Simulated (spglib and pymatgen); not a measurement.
Space group P6₃/mcm (No. 193); a = b = 5.7502 Å, c = 17.4385 Å, α = β = 90.00°, γ = 120.00°

```tsv
atom	site	symmetry	x	y	z
Ta	6g	m2m	0.3264	0.3264	0.2500
Bi	4d	3.2	0.3333	0.6667	0.0000
S	4e	3.m	0.0000	0.0000	0.1586
S	8h	3..	0.3333	0.6667	0.1619
```

Question: Do the factor-group analysis of the Γ-point phonons.

Answer: Point group 6/mmm, 22 atoms in the primitive cell, 66 modes. Γ = 3A1g + 3A2g + 2B1g + 3B2g + 5E1g + 6E2g + A1u + 4A2u + 4B1u + 2B2u + 6E1u + 5E2u. Acoustic: A2u + E1u. IR active: 3A2u + 5E1u. Raman active: 3A1g + 5E1g + 6E2g. Silent: 3A2g + 2B1g + 3B2g + A1u + 4B1u + 2B2u + 5E2u. (Labels as in phonopy's character tables, standard setting.)

Structure: Materials Project mp-554389, relaxed with DFT. Analysis: spglib and pymatgen, 0.01 Å.
